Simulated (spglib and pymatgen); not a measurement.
## ErSi2 in P6/mmm

Space group P6/mmm (No. 191); a = b = 4.070 Å, c = 3.862 Å, α = β = 90.00°, γ = 120.00°

```tsv
atom	site	symmetry	x	y	z
Er	1a	6/mmm	0.0000	0.0000	0.0000
Si	2d	-6m2	0.3333	0.6667	0.5000
```

The cell is strained by -3 % along [100]; perpendicular directions and fractional coordinates are kept.

Task: Give the symmetry of the changed crystal and its independent sites.

Result: Orthorhombic, point group mmm (order 8, from 24), Pearson symbol oS6. Geometry alone; nothing is said of energy. Sites in one of the equivalent settings:

Space group Cmmm (No. 65); a = 3.9480 Å, b = 7.0496 Å, c = 3.8615 Å, α = β = γ = 90.00°

```json
[
 {"atom": "Er", "site": "2a", "symmetry": "mmm", "x": "0.0000", "y": "0.0000", "z": "0.0000"},
 {"atom": "Si", "site": "4j", "symmetry": "m2m", "x": "0.5000", "y": "0.1667", "z": "0.5000"}
]
```

Coordinates from mp-2145 of the Materials Project (computed, not measured). Worked out with spglib and pymatgen to 0.01 Å.
